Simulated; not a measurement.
# The stack of 2H-WS2 under Ta2COF MXene, shifted by a third of the diagonal between two gates, part 3 of 3

How do the bands of the stack of 2H-WS2 under Ta2COF MXene, shifted by a third of the diagonal follow a displacement field between two gates?

Plane-wave DFT, PBE-D3(BJ), built-in PAW (the session's first sound run).

So far. Step 6 (Gated layer, displacement field 3.62 V/nm): There is no gap.

**7. Gated layer, displacement field -3.62 V/nm**

input.yaml reads:

```yaml
crystal:
  lattice:
    - [3.1357704865, 0.0, 0.0]
    - [-1.5678852432, 2.7156569017, 0.0]
    - [0.0, 0.0, 51.735165169]
  atoms:
    - { symbol: S, position: [0.3333333333, 0.6666666667, 0.3962488557] }
    - { symbol: W, position: [0.0, 0.0, 0.426880414] }
    - { symbol: S, position: [0.3333333333, 0.6666666667, 0.4574272275] }
    - { symbol: F, position: [0.6666666667, 0.3333333333, 0.509492325] }
    - { symbol: Ta, position: [0.0, 0.0, 0.5371130391] }
    - { symbol: C, position: [0.3333333333, 0.6666666667, 0.5589700405] }
    - { symbol: Ta, position: [0.6666666667, 0.3333333333, 0.582817705] }
    - { symbol: O, position: [0.0, 0.0, 0.6037511443] }
  periodic: [true, true, false]
  symmetry: { detect: true }
kpoints:
  mp_grid: { grid: [30, 30, 1] }
  band_path:
    path: [[0, 0, 0], [0.5, 0, 0], [0.33333333, 0.33333333, 0], [0, 0, 0]]
    npoints: 16
hamiltonian:
  xc: pbe
  dispersion: d3bj
scf:
  occupations: { method: fermi_dirac, width: 0.02585 }
  convergence: { dr2_threshold: 1.0e-10 }
output:
  forces: true
  eigenvalues: true
  dos: { projected: true, e_range: [-3, 3], de: 0.01 }
  write_potential: true
  write_density: true
  volumetric_format: npy
  elf: true
external_charges:
  - { charge: 0, barrier: 10, axis: 3, height: 35.735, sigma: 0.25 }
  - { charge: 0.017031, axis: 3, height: 37.235, sigma: 0.5 }
  - { charge: 0, barrier: 10, axis: 3, height: 16.0, sigma: 0.25 }
  - { charge: -0.017031, axis: 3, height: 14.5, sigma: 0.5 }
```

On the command line:

```bash
$ dft run input.yaml --threads 4 --pin off --max-ram 6144MiB --backend cpu --events-out ev --progress --plain --runs-dir out
```

Numbers of over 12 decimals in the logs are rounded to 6 here.

The log of the run:

```text
[...]
Crystal: 8 atoms, lattice volume = 440.560 Å³
Basis set: ecut = 420 eV, 8537 PW (Γ), exchange–correlation on 48×48×720 points (8 copies of the dense FFT grid, shifted against one another)
Bands: 43, of which v1, the nominal top of the filled ones, is band 35 counted from 1 (34 counted from 0)
Symmetry: 6 space group operations
[...]
k-points: 91 of 900 (time reversal used)
[...]
--- Band table (eV; the first three rows and the last of 91) ---
  k-point 0: bands = [... 31 lower, -7.4864, -6.1718, -5.9784, -5.9784, -5.2340, -3.3609, -3.2015, -3.2015, ... 4 higher]
  k-point 1: bands = [... 31 lower, -7.4473, -6.1791, -6.0130, -5.9535, -5.2158, -3.4268, -3.1754, -3.1351, ... 4 higher]
  k-point 2: bands = [... 31 lower, -7.3747, -6.2070, -6.1038, -5.8792, -5.1761, -3.5087, -3.1229, -3.1030, ... 4 higher]
  k-point 90: bands = [... 31 lower, -8.4684, -5.9713, -5.3641, -5.0182, -4.2490, -3.9474, -2.9451, -2.6687, ... 4 higher]
[key lines of the parts left out:]
SCF converged after 19 iterations
Free energy (F): -33687.914514 eV
Fermi energy:    -5.136249 eV
```

It took 86 s on 4 threads of AMD EPYC 9R45, shared host; peak memory 1.7 GiB.

The density of states has structure finer than the step of the table below, so its rows give means over 0.2 eV, whole bins alone (the curve runs from -3 to 1.95 eV). Peaks (eV: height): -2.98: 5.62, -2.17: 4.24, -2.11: 6.18, -1.74: 5.86, 1.63: 9.75, 1.78: 15.5, 1.90: 10.2.

The density of states by energy, zero at the Fermi level; means over each step:

| energy (eV) | density of states (states/eV a cell) |
| --- | --- |
| -2.8 | 2.97 |
| -2.6 | 2.38 |
| -2.4 | 2.07 |
| -2.2 | 3.09 |
| -2.0 | 2.83 |
| -1.8 | 4.00 |
| -1.6 | 3.84 |
| -1.4 | 3.30 |
| -1.2 | 3.03 |
| -1.0 | 1.69 |
| -0.8 | 1.43 |
| -0.6 | 1.64 |
| -0.4 | 1.15 |
| -0.2 | 0.923 |
| 0.0 | 1.71 |
| 0.2 | 1.54 |
| 0.4 | 1.13 |
| 0.6 | 0.984 |
| 0.8 | 0.907 |
| 1.0 | 1.08 |
| 1.2 | 1.96 |
| 1.4 | 4.00 |
| 1.6 | 4.58 |
| 1.8 | 8.54 |

There is no gap.

**8. Gated layer, displacement field 5.43 V/nm**

Edit input.yaml of step 7 so:

```diff
@@ -37,4 +37,4 @@
   - { charge: 0, barrier: 10, axis: 3, height: 35.735, sigma: 0.25 }
-  - { charge: 0.017031, axis: 3, height: 37.235, sigma: 0.5 }
+  - { charge: -0.025547, axis: 3, height: 37.235, sigma: 0.5 }
   - { charge: 0, barrier: 10, axis: 3, height: 16.0, sigma: 0.25 }
-  - { charge: -0.017031, axis: 3, height: 14.5, sigma: 0.5 }
+  - { charge: 0.025547, axis: 3, height: 14.5, sigma: 0.5 }
```

The log of the run:

```text
[...]
Crystal: 8 atoms, lattice volume = 440.560 Å³
Basis set: ecut = 420 eV, 8537 PW (Γ), exchange–correlation on 48×48×720 points (8 copies of the dense FFT grid, shifted against one another)
Bands: 43, of which v1, the nominal top of the filled ones, is band 35 counted from 1 (34 counted from 0)
Symmetry: 6 space group operations
[...]
k-points: 91 of 900 (time reversal used)
[...]
--- Band table (eV; the first three rows and the last of 91) ---
  k-point 0: bands = [... 31 lower, -8.2561, -6.9394, -5.6776, -5.6776, -4.9304, -3.7561, -3.7561, -3.6367, ... 4 higher]
  k-point 1: bands = [... 31 lower, -8.2133, -6.9442, -5.7162, -5.6534, -4.9090, -3.7831, -3.7236, -3.6978, ... 4 higher]
  k-point 2: bands = [... 31 lower, -8.1383, -6.9634, -5.8177, -5.5811, -4.8650, -3.8869, -3.8147, -3.7191, ... 4 higher]
  k-point 90: bands = [... 31 lower, -9.0251, -6.7389, -5.0935, -4.7466, -4.7143, -3.9642, -3.4840, -2.6506, ... 4 higher]
[key lines of the parts left out:]
SCF converged after 22 iterations
Free energy (F): -33687.816482 eV
Fermi energy:    -4.851448 eV
```

The job ended after 87 s (4 threads; peak memory 1.7 GiB).

There is no gap.

**9. The series together**

This step: plane-wave DFT, PBE-D3(BJ), built-in PAW; response to a displacement field between two gates.

The potential behind each gate is read from every run and counted from the uncharged case.

Numbers from this step:

| Quantity | Value |
| --- | --- |
| electrostatic distance between the gates | 11.72 Å |
| geometric distance between the gates | 22.74 Å |

Electron's potential behind the upper gate less behind the lower, less the value without field. The step of the electron's potential energy between the gates by displacement field D/eps0:

```csv
displacement field D/eps0 (V/nm),step of the electron's potential energy between the gates (eV)
-3.62,-4.33
-1.81,-2.16
0.00,0
1.81,2.14
3.62,4.24
5.43,6.25
```

By hand: 5.43 V/nm over the 22.74 Å between the sheets would give 12.34 V in vacuum; the run has 6.25 V, as over 11.51 Å.

**10. A changed input**

This step: plane-wave DFT, PBE-D3(BJ), built-in PAW, but for the change named below.

A run with a changed input: it repeats the earlier run at 1.81 V/nm with hamiltonian.pseudopotentials to kind: nc, accuracy: standard and scf.mixing.preconditioner to local_kerker.

input.yaml, the sections that differ from step 8:

```yaml
hamiltonian:
  xc: pbe
  dispersion: d3bj
  pseudopotentials: { kind: nc, accuracy: standard }
scf:
  occupations: { method: fermi_dirac, width: 0.02585 }
  convergence: { dr2_threshold: 1.0e-10 }
  mixing: { preconditioner: local_kerker }
output:
  forces: true
  eigenvalues: true
  write_potential: true
  write_density: true
  volumetric_format: npy
external_charges:
  - { charge: 0, barrier: 10, axis: 3, height: 35.735, sigma: 0.25 }
  - { charge: -0.008516, axis: 3, height: 37.235, sigma: 0.5 }
  - { charge: 0, barrier: 10, axis: 3, height: 16.0, sigma: 0.25 }
  - { charge: 0.008516, axis: 3, height: 14.5, sigma: 0.5 }
# crystal, kpoints: as in step 8
```

The log of the run:

```text
[...]
Crystal: 8 atoms, lattice volume = 440.560 Å³
Basis set: ecut = 1142.878222 eV, 38655 PW (Γ), exchange–correlation on 72×72×1152 points (8 copies of the dense FFT grid, shifted against one another)
Bands: 43, of which v1, the nominal top of the filled ones, is band 35 counted from 1 (34 counted from 0)
Symmetry: 6 space group operations
[...]
k-points: 91 of 900 (time reversal used)
[...]
SCF iter   1: F=—  HF=-7505.026336 eV  |F-HF|=—  |Δ(HF+E_count)|=         —  Δρ=5.85e-2  dr2=2.32e1  ethr=3.10e-3  ⟨swp⟩=18.5  Hψ=35787  notcnv=0
[...]
SCF iter  25: F=-7499.325321 eV  HF=-7499.325321 eV  |F-HF|=5.82e-11  |Δ(HF+E_count)|=  7.10e-10  Δρ=5.06e-8  dr2=6.11e-11  ethr=1.00e-12  ⟨swp⟩=13.6  Hψ=33699  notcnv=0
SCF 1 converged in 25 iterations: F = -7499.325321 eV  dr2 = 6.11e-11
[...]
SCF converged after 25 iterations
the last check of whether an eigenvalue changes by more than its tolerance under the output density was not made (no_room)
Free energy (F): -7499.325321 eV
[...]
Internal energy: -7499.321479 eV  (E = F + TS)
E sigma→0 (E₀):  -7499.323400 eV
Entropy (-TS):   -0.003842 eV (-0.480 meV/atom)
Fermi energy:    -4.910528 eV
[...]
--- Forces (eV/Å), atoms and charges each counted from 1 ---
  atom   1  S      0.00000000     0.00000000    -0.00192365
  atom   2  W     -0.00000000     0.00000000    -0.00891993
  atom   3  S      0.00000000     0.00000000     0.01517796
  atom   4  F      0.00000000    -0.00000000    -0.05061801
  atom   5  Ta     0.00000000     0.00000000     0.10478417
  atom   6  C      0.00000000    -0.00000000    -0.02266229
  atom   7  Ta    -0.00000000     0.00000000     0.10736702
  atom   8  O     -0.00000000     0.00000000    -0.14295854
  external charge   1     0.00000000     0.00000000     0.00002044
  external charge   2     0.00000000     0.00000000    -0.00077053
  external charge   3     0.00000000     0.00000000    -0.00026883
  external charge   4     0.00000000     0.00000000     0.00077050
  max |Σ_I F_I| component, the external charges' with the atoms': 1.68e-6 eV/Å
--- Band table (eV; the first three rows and the last of 91) ---
  k-point 0: bands = [... 31 lower, -7.9943, -6.6737, -5.7364, -5.7364, -4.9985, -3.4910, -3.4910, -3.3827, ... 4 higher]
  k-point 1: bands = [... 31 lower, -7.9551, -6.6791, -5.7748, -5.7121, -4.9782, -3.5149, -3.4547, -3.4543, ... 4 higher]
  k-point 2: bands = [... 31 lower, -7.8827, -6.6996, -5.8762, -5.6395, -4.9358, -3.6227, -3.5714, -3.4549, ... 4 higher]
  k-point 90: bands = [... 31 lower, -8.9867, -6.4755, -5.1516, -4.8047, -4.4528, -4.0260, -3.2220, -2.6514, ... 4 higher]
```

Wall time 7.4 min (4 threads); peak memory 4.9 GiB.

This step gave:

```yaml
energy_at_zero_smearing: -7499.3234 eV
potential_beyond_the_upper_barrier_and_gate_less_the_barrier_from_the_fermi_level: 6.645 eV
```

The electronic bands at the labelled points (eV, zero at the Fermi level):

```csv
point,band 31,band 32,band 33,band 34,band 35,band 36,band 37,band 38
Γ,-3.08,-3.08,-1.76,-0.83,-0.83,-0.09,1.42,1.42
halfway,-3.46,-3.30,-2.52,-1.80,0.21,0.48,0.72,1.04
M,-3.75,-2.74,-2.55,-2.10,1.49,1.60,1.88,2.47
halfway,-3.96,-3.82,-2.00,-1.50,1.04,1.15,1.76,2.15
K,-4.23,-4.08,-1.56,-0.24,0.11,0.46,0.88,1.69
halfway,-3.63,-2.98,-2.47,-1.15,-0.88,0.40,1.28,1.42
Γ,-3.08,-3.08,-1.76,-0.83,-0.83,-0.09,1.42,1.42
```

Force by atom:

```csv
atom,x (eV/Å),y (eV/Å),z (eV/Å),size
S1,0.000,0.000,-0.002,0.002
W2,0.000,0.000,-0.009,0.009
S3,0.000,0.000,0.015,0.015
F4,0.000,0.000,-0.051,0.051
Ta5,0.000,0.000,0.105,0.105
C6,0.000,0.000,-0.023,0.023
Ta7,0.000,0.000,0.107,0.107
O8,0.000,0.000,-0.143,0.143
```

```
                                                                                quantity  this run  earlier run  difference
potential beyond the upper barrier and gate, less the barrier, from the Fermi level (eV)     6.645        6.624       0.020
```

It moves by +0.0202 eV.

Of the bands kept, 2 cross the Fermi level on this path.

**11. Varying the input: scf.n_extra_bands = 2**

This step: plane-wave DFT, PBE-D3(BJ), built-in PAW.

Another changed input: it repeats the earlier run at 1.81 V/nm with scf.n_extra_bands to 2.

Edit input.yaml of step 10 so:

```diff
@@ -24,3 +24,2 @@
   dispersion: d3bj
-  pseudopotentials: { kind: nc, accuracy: standard }
 scf:
@@ -28,3 +27,3 @@
   convergence: { dr2_threshold: 1.0e-10 }
-  mixing: { preconditioner: local_kerker }
+  n_extra_bands: 2
 output:
```

The log of the run:

```text
[...]
Crystal: 8 atoms, lattice volume = 440.560 Å³
Basis set: ecut = 420 eV, 8537 PW (Γ), exchange–correlation on 48×48×720 points (8 copies of the dense FFT grid, shifted against one another)
Bands: 37, of which v1, the nominal top of the filled ones, is band 35 counted from 1 (34 counted from 0)
Symmetry: 6 space group operations
[...]
k-points: 91 of 900 (time reversal used)
[...]
SCF iter   1: F=—  HF=-33693.469854 eV  |F-HF|=—  |Δ(HF+E_count)|=         —  Δρ=5.80e-2  dr2=2.29e1  ethr=3.10e-3  ⟨swp⟩=14.4  Hψ=27546  notcnv=0
[...]
SCF iter  17: F=-33687.907353 eV  HF=-33687.907353 eV  |F-HF|=6.55e-11  |Δ(HF+E_count)|=  7.20e-10  Δρ=5.98e-8  dr2=5.37e-11  ethr=1.00e-12  ⟨swp⟩=11.4  Hψ=31960  notcnv=0
SCF 1 converged in 17 iterations: F = -33687.907353 eV  dr2 = 5.37e-11
[...]
SCF converged after 17 iterations
Free energy (F): -33687.907353 eV
[...]
Internal energy: -33687.903493 eV  (E = F + TS)
E sigma→0 (E₀):  -33687.905423 eV
Entropy (-TS):   -0.003859 eV (-0.482 meV/atom)
Fermi energy:    -4.896865 eV
[...]
--- Forces (eV/Å), atoms and charges each counted from 1 ---
  atom   1  S      0.00000000    -0.00000000     0.00268799
  atom   2  W      0.00000000    -0.00000000    -0.00945830
  atom   3  S      0.00000000     0.00000000     0.00966775
  atom   4  F      0.00000000     0.00000000    -0.06558838
  atom   5  Ta    -0.00000000     0.00000000     0.10939923
  atom   6  C      0.00000000     0.00000000    -0.02655340
  atom   7  Ta    -0.00000000     0.00000000     0.03975397
  atom   8  O     -0.00000000     0.00000000    -0.05966096
  external charge   1     0.00000000     0.00000000     0.00002337
  external charge   2     0.00000000     0.00000000    -0.00077081
  external charge   3     0.00000000     0.00000000    -0.00026979
  external charge   4     0.00000000     0.00000000     0.00077029
  max |Σ_I F_I| component, the external charges' with the atoms': 9.62e-7 eV/Å
--- Band table (eV; the first three rows and the last of 91) ---
  k-point 0: bands = [... 31 lower, -7.9943, -6.6745, -5.7302, -5.7302, -4.9856, -3.4883]
  k-point 1: bands = [... 31 lower, -7.9541, -6.6799, -5.7682, -5.7057, -4.9651, -3.5123]
  k-point 2: bands = [... 31 lower, -7.8799, -6.7003, -5.8688, -5.6328, -4.9225, -3.6183]
  k-point 90: bands = [... 31 lower, -8.9807, -6.4774, -5.1370, -4.7894, -4.4540, -4.0116]
```

It took 2.4 min on 4 threads; peak memory 1.6 GiB.

Numbers from this step:

```yaml
energy_at_zero_smearing: -33687.9054 eV
potential_beyond_the_upper_barrier_and_gate_less_the_barrier_from_the_fermi_level: 6.624 eV
```

Electronic bands along the path, in eV, zero at the Fermi level:

```csv
point,band 31,band 32,band 33,band 34,band 35,band 36,band 37
Γ,-3.10,-3.10,-1.78,-0.83,-0.83,-0.09,1.41
halfway,-3.48,-3.31,-2.54,-1.81,0.21,0.48,0.71
M,-3.74,-2.74,-2.56,-2.10,1.48,1.60,1.86
halfway,-3.95,-3.83,-2.01,-1.50,1.04,1.13,1.76
K,-4.24,-4.08,-1.58,-0.24,0.11,0.44,0.89
halfway,-3.63,-2.99,-2.48,-1.15,-0.88,0.39,1.27
Γ,-3.10,-3.10,-1.78,-0.83,-0.83,-0.09,1.41
```

Force by atom:

```csv
atom,x (eV/Å),y (eV/Å),z (eV/Å),size
S1,0.000,0.000,0.003,0.003
W2,0.000,0.000,-0.009,0.009
S3,0.000,0.000,0.010,0.010
F4,0.000,0.000,-0.066,0.066
Ta5,0.000,0.000,0.109,0.109
C6,0.000,0.000,-0.027,0.027
Ta7,0.000,0.000,0.040,0.040
O8,0.000,0.000,-0.060,0.060
```

```csv
quantity,this run,earlier run,difference
"potential beyond the upper barrier and gate, less the barrier, from the Fermi level (eV)",6.624,6.624,0
```

Nothing in the table moves by 0.01 in its unit.

**12. Results**

```json
{"gap with uncharged gates": "none", "electrostatic distance between the gates": "11.7 Å", "geometric distance between the gates": "22.7 Å", "gap at 5.43 V/nm": "none"}
```

**Reading.** The stack has no gap, with or without a field of 5.4 V/nm. The layers screen the field: the voltage is that of a vacuum gap 11.0 Å narrower than the real distance. The gates are charged sheets behind model barriers, not atoms. Gaps are the smaller of those on the path and on the mesh; band edges between these points would make them smaller still. The main runs have no spin polarisation; a magnetic state could lie lower and would change these results. Spin-orbit coupling is left out, which matters for the bands of elements this heavy. The MXene's terminations sit over the metal atoms of its far layer; the site over carbon or nitrogen, which some compounds prefer, was not run.

[Logs are printed without paths, hosts, clocks, repeated set-up lines and the standing remarks that a program may print on its own settings, such as how far it seeks lower states.]

[Hosts, paths, dates, database ids (printed as entryN), source tags and the programs' standing remarks are cut or masked in the printed files.]

[Maps of the electrostatic potential energy from the program leave out the sawtooth potential of an applied field or a dipole correction, so their vacuum need not be flat; planar profiles and work functions include it.]
